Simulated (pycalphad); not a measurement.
Computed with pycalphad from the COST 507 light-alloy database (1999), at 1 atm. These are 1990s assessments: newer ones move some temperatures and phases. Phase fractions are per mole of atoms.

Alloy Zr-12.3V (at.%). At 1950 K the liquid holds 14.7 and the bcc solid 5.1 at.% V; the final invariant liquid holds 45.2 at.%.

### Question
Use the Scheil equation x_L = x₀ f_L^(k−1) with a constant partition coefficient to estimate the liquid left at the invariant point, and compare with a stepwise Scheil-Gulliver run on the full database.

### Answer
k = 0.35, so f_L = (45.2/12.3)^(1/(k − 1)) ≈ 0.14. The stepwise run (steps of 4 K), in which k changes along the path, leaves 0.14 at 1510 K.
